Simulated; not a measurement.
# How fast states decay through SnSO, part 2 of 2

A new crystal, SnSO: structure, gap and complex bands. It is built by putting O for part of the S in the SnS2 structure of space group P6_3mc, with the volume rescaled by atomic radii. The parent structure comes from the Materials Project.

r2SCAN DFT, plane waves, PAW files (the session's first sound run).

So far, gap on path (eV): step 3 (band edges) 0.463.

The structure was built from a prototype and need not be the compound's stable phase.

**5. Band edges at another level, cutoff 1290 eV (continued)**

The electronic bands at the labelled points (eV, zero at the Fermi level (highest filled level under fixed occupations); v1 is the highest filled band, c1 the lowest empty one):

```
  point     v4     v3     v2    v1    c1    c2    c3    c4
    VBM  -0.97  -0.63  -0.34  0.02  0.95  3.80  4.70  5.34
halfway  -0.59  -0.49  -0.09  0.01  0.63  3.84  4.52  5.07
    CBM  -0.43  -0.43   0.00  0.00  0.47  3.89  4.43  4.96
```

The searched edges give 0.451 eV, against 0.469 eV on the mesh.

**6. Complex bands at another level, cutoff 1290 eV**

This step: r2SCAN DFT, plane waves, norm-conserving files; complex bands by layer matching along the plane's normal.

The complex bands at that level, over its own gap, at (0, 0) and (0.0755, 0).

input.yaml reads:

```yaml
crystal:
  lattice:
    - [3.418803562, 0.0, 0.0]
    - [1.709401781, 2.960770735, 0.0]
    - [0.0, 0.0, 10.835562521]
  atoms:
    - { symbol: Sn, position: [0.6666666667, 0.6666666667, 0.6242019717] }
    - { symbol: Sn, position: [0.3333333333, 0.3333333333, 0.1256364499] }
    - { symbol: O, position: [0.3333333333, 0.3333333333, 0.7063892034] }
    - { symbol: S, position: [0.6666666667, 0.6666666667, 0.2683760773] }
    - { symbol: S, position: [0.0, 0.0, 0.9829083946] }
    - { symbol: O, position: [0.0, 0.0, 0.542491903] }
kpoints:
  mp_grid: { grid: [8, 8, 2] }
scf:
  occupations: { method: fixed }
hamiltonian:
  xc: r2scan
  pseudopotentials: { kind: nc }
output:
  eigenvalues: true
  transmission:
    leads: [[0, 0]]
    kpoints: [[0.0, 0.0], [0.0755, 0.0]]
    e_range: [-1.0, 1.45]
    de: 0.05
```

On the command line:

```sh
dft run input.yaml --threads 2 --pin off --max-ram 4096MiB --backend cpu --events-out ev --progress --plain --runs-dir out
```

Run time: 66 s. Hardware: 2 threads of Intel Xeon 6975P-C (Granite Rapids), shared host; peak memory 1.5 GiB; 2.2 min of CPU time.

Numbers from this step:

```yaml
level_to_which_the_leads_are_filled: 0.2344 eV from the Fermi level
decay_constant_at_the_filling_level_zone_centre: 0.1270 Å⁻¹
decay_constant_at_the_filling_level_slowest_listed_point: 0.127 Å⁻¹
```

K parallel (0, 0); values up to 1.5 1/Å, a degenerate pair printed once or twice; energies at which all values exceed this have no row. Im kz of the slowest decaying states against energy, zero at the highest filled level on the SCF mesh:

```
energy (eV)  decay 1 (Å⁻¹)  decay 2 (Å⁻¹)  decay 3 (Å⁻¹)  decay 4 (Å⁻¹)
     -1.000          0.145           1.03           1.23           1.27
     -0.800          0.166          0.971           1.21           1.26
     -0.600          0.177          0.875           1.20           1.25
     -0.400          0.181          0.682           1.19           1.23
     -0.200          0.177          0.812           1.17           1.21
      0.000          0.164          0.169           1.16           1.19
      0.200          0.137          0.943           1.14           1.14
      0.400         0.0775           1.08           1.13              -
      0.600           1.10           1.11              -              -
      0.800         0.0255           1.10           1.11              -
      1.000          0.139           1.08           1.12              -
      1.200          0.182           1.07           1.12              -
      1.400          0.209           1.05           1.13              -
```

K parallel (0.0755, 0); values up to 1.5 1/Å, a degenerate pair printed once or twice; energies at which all values exceed this have no row. The Im kz of the slowest decaying states by energy, zero at the highest filled level on the SCF mesh:

```
energy (eV)  decay 1 (Å⁻¹)  decay 2 (Å⁻¹)  decay 3 (Å⁻¹)  decay 4 (Å⁻¹)
     -1.000         0.0348          0.686          0.911           1.25
     -0.900          0.258          0.607          0.885           1.25
     -0.800          0.218          0.724          0.843           1.27
     -0.700          0.215          0.758          0.759           1.26
     -0.600          0.214          0.684          0.764           1.25
     -0.500          0.210          0.745          0.807           1.25
     -0.400          0.176          0.692          0.845           1.24
     -0.300          0.209          0.675          0.857           1.24
     -0.200          0.230          0.759          0.847           1.24
     -0.100          0.228          0.809          0.810           1.23
      0.000          0.224          0.650          0.844           1.23
      0.100          0.218          0.798          0.868           1.22
      0.200          0.210          0.879          0.887           1.22
      0.250          0.206          0.895          0.905           1.21
      0.350          0.194          0.909          0.943           1.21
      0.450          0.179          0.920          0.971           1.20
      0.550          0.159          0.930          0.994           1.20
      0.650          0.130          0.938           1.01           1.19
      0.750         0.0793          0.944           1.03           1.18
      0.850          0.950           1.04           1.18           1.21
      0.950          0.955           1.05           1.17           1.21
      1.050         0.0429          0.959           1.06           1.17
      1.150          0.120          0.963           1.07           1.16
      1.250          0.156          0.965           1.08           1.15
      1.350          0.181          0.968           1.08           1.15
      1.450          0.200          0.969           1.09           1.14
```

At the listed wavevectors the last open channel is at -0.35 eV and the next at +0.50 eV on the grid, wider than the gap, since narrow bands can fall between grid energies. At +0.25 eV, the grid energy nearest the filling level (the middle of the gap on the SCF mesh), the slowest state at the listed wavevectors decays with κ = 0.127 Å⁻¹, its amplitude falling by e over 7.9 Å; the first such run, plane (001), gave 0.130 Å⁻¹ over as many of its listed wavevectors.

**7. Summary of results**

| Quantity | Value |
| --- | --- |
| band gap | 0.463 eV |
| least decay constant at mid-gap, normal to (001) | 0.130 Å⁻¹ |
| least decay constant, norm-conserving files | 0.127 Å⁻¹ |

With r2SCAN, the slowest decay at the wavevectors tried is κ = 0.130 Å⁻¹, normal to (001). Through such a film the transmission near mid-gap falls as exp(−2κd), a factor of ten every 8.9 Å. A free electron under a barrier of half the gap would need a mass of 0.28 mₑ to decay at this rate. With norm-conserving files the gap goes from 0.463 to 0.451 eV and the decay constant, over the first 2 listed wavevectors, from 0.130 to 0.127 Å⁻¹. The compound is made up by substitution; its stability against other phases and against distortions of the cell's symmetry was not tested. r2SCAN still narrows gaps, if less than LDA and GGA do, so real decay constants are likely larger.

[Logs are printed without paths, hosts, clocks, repeated set-up lines and the standing remarks that a program may print on its own settings, such as how far it seeks lower states.]

[Hosts, paths, dates, database ids (printed as entryN), source tags and the programs' standing remarks are cut or masked in the printed files.]

[New means built here by substitution; the compound itself may be known and measured.]
